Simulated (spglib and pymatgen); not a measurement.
Space group R-3, hexagonal axes (No. 148); a = b = 5.3410 Å, c = 15.1737 Å, α = β = 90.00°, γ = 120.00°

| atom | site | symmetry | x | y | z |
|---|---|---|---|---|---|
| Ca | 6c | 3. | 0.0000 | 0.0000 | 0.3633 |
| Ti | 6c | 3. | 0.0000 | 0.0000 | 0.1492 |
| O | 18f | 1 | 0.3236 | 0.0554 | 0.2416 |

Generate every atomic position in the conventional cell.

30 atoms, in fractional coordinates:

```
atom       x       y       z
----  ------  ------  ------
Ca    0.0000  0.0000  0.3633
Ca    0.0000  0.0000  0.6367
Ca    0.3333  0.6667  0.0300
Ca    0.3333  0.6667  0.3034
Ca    0.6667  0.3333  0.6966
Ca    0.6667  0.3333  0.9700
Ti    0.0000  0.0000  0.1492
Ti    0.0000  0.0000  0.8508
Ti    0.3333  0.6667  0.5175
Ti    0.3333  0.6667  0.8159
Ti    0.6667  0.3333  0.1841
Ti    0.6667  0.3333  0.4825
O     0.0097  0.6113  0.4251
O     0.0554  0.7318  0.7584
O     0.0651  0.3431  0.9083
O     0.2682  0.3236  0.7584
O     0.2779  0.9349  0.9083
O     0.3236  0.0554  0.2416
O     0.3431  0.2779  0.0917
O     0.3887  0.3985  0.4251
O     0.3985  0.0097  0.5749
O     0.6015  0.9903  0.4251
O     0.6113  0.6015  0.5749
O     0.6569  0.7221  0.9083
O     0.6764  0.9446  0.7584
O     0.7221  0.0651  0.0917
O     0.7318  0.6764  0.2416
O     0.9349  0.6569  0.0917
O     0.9446  0.2682  0.2416
O     0.9903  0.3887  0.5749
```

The structure is the DFT-relaxed one (GGA, GGA+U or r2SCAN) of Materials Project entry mp-754701. By spglib and pymatgen, symprec 0.01 Å.
